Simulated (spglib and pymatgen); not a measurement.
An unreduced description of a crystal follows.

```
CELL_PARAMETERS angstrom
     -4.87663     8.20235     7.11940
      0.38962   -11.32180    -6.59894
      7.09347    -5.21987     0.91784
ATOMIC_POSITIONS crystal
  F  0.02913 0.38878 0.69284
  Na 0.23733 0.29128 0.51404
  Na 0.15763 0.00178 0.90264
  Na 0.52913 0.88878 0.69284
  Na 0.91683 0.79198 0.48304
  Na 0.80473 0.47008 0.87164
  O  0.23583 0.35248 0.10844
  O  0.94623 0.74078 0.28844
  O  0.63603 0.48838 0.92204
  O  0.66823 0.16948 0.78784
  O  0.85643 0.07448 0.59784
  O  0.37333 0.01108 0.90744
  O  0.33423 0.93688 0.27724
  O  0.87023 0.46648 0.31464
  O  0.39223 0.25918 0.46364
  O  0.41063 0.59768 0.62244
  O  0.72163 0.84468 0.07104
  O  0.73813 0.06728 0.15824
  O  0.22043 0.14518 0.09724
  O  0.21173 0.60188 0.22744
  O  0.71493 0.79648 0.47824
  O  0.13583 0.66808 0.76324
  Si 0.56193 0.77688 0.48784
  Si 0.94163 0.65098 0.19844
  Si 0.13543 0.14538 0.18724
  Si 0.47753 0.98188 0.89784
  Sm 0.59213 0.25218 0.45964
  Sm 0.30013 0.59258 0.06044
  Sm 0.79813 0.22498 0.32524
  Sm 0.42613 0.48538 0.92604
```

Find the space group, the conventional cell and the occupied Wyckoff positions.

Tetragonal, point group -4, Pearson symbol tI60; the primitive cell holds 30 atoms. Sites, in one of the equivalent choices of origin:

Space group I-4 (No. 82); a = b = 11.9057 Å, c = 5.4896 Å, α = β = γ = 90.00°

```csv
atom,site,symmetry,x,y,z
Na,8g,1,0.1049,0.4106,0.0081
Na,2a,-4..,0.0000,0.0000,0.0000
Sm,8g,1,0.1166,0.1838,0.4800
Si,8g,1,0.2472,0.1025,0.0094
O,8g,1,0.1073,0.6146,0.0150
O,8g,1,0.1891,0.0475,0.7668
O,8g,1,0.2078,0.0352,0.2559
O,8g,1,0.2022,0.2327,0.0542
F,2b,-4..,0.0000,0.0000,0.5000
```

Structure: Materials Project mp-1192338, relaxed with DFT. Analysis: spglib and pymatgen, 0.01 Å.
